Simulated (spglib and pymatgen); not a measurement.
```cif
data_C2As6V10
_chemical_formula_sum 'V10 As6 C2'
_space_group_name_H-M_alt 'P63/mcm'
_space_group_IT_number 193
_space_group_name_Hall '-P 6c 2'
_cell_length_a 7.14565
_cell_length_b 7.14565
_cell_length_c 5.24466
_cell_angle_alpha 90.000
_cell_angle_beta 90.000
_cell_angle_gamma 120.000
loop_
_atom_site_label
_atom_site_type_symbol
_atom_site_symmetry_multiplicity
_atom_site_Wyckoff_symbol
_atom_site_fract_x
_atom_site_fract_y
_atom_site_fract_z
_atom_site_occupancy
V1 V 4 d 0.33333 0.66667 0.00000 1
V2 V 6 g 0.22271 0.22271 0.75000 1
As1 As 6 g 0.40224 0.40224 0.25000 1
C1 C 2 b 0.00000 0.00000 0.00000 1
```

Problem. Decompose the zone-centre vibrations into irreducible representations and say which are IR or Raman active.

Solution. Point group 6/mmm, 18 atoms in the primitive cell, 54 modes. Γ = 2A1g + 3A2g + B1g + 2B2g + 3E1g + 5E2g + 4A2u + 4B1u + 2B2u + 6E1u + 4E2u. Acoustic: A2u + E1u. IR active: 3A2u + 5E1u. Raman active: 2A1g + 3E1g + 5E2g. Silent: 3A2g + B1g + 2B2g + 4B1u + 2B2u + 4E2u. (Labels as in phonopy's character tables, standard setting.)

Problem. Which tensor components does the point group allow?

Solution. 
```
Item                                                                                    Value
------------------------  -------------------------------------------------------------------
Point group                                                                             6/mmm
Centre of inversion                                                                       yes
Chiral (Sohncke) group                                                                     no
Spontaneous polarisation                                                            forbidden
Dielectric tensor                                       2 independent; non-zero ε11, ε22, ε33
Piezoelectric tensor                                                                 all zero
Elastic tensor            5 independent; non-zero C11, C12, C13, C22, C23, C33, C44, C55, C66
```

(Cartesian frame: a along x, b in the xy plane; Voigt indices.)

The structure is the DFT-relaxed one (GGA, GGA+U or r2SCAN) of Materials Project entry mp-1189345. (spglib and pymatgen; tolerance 0.01 Å.)
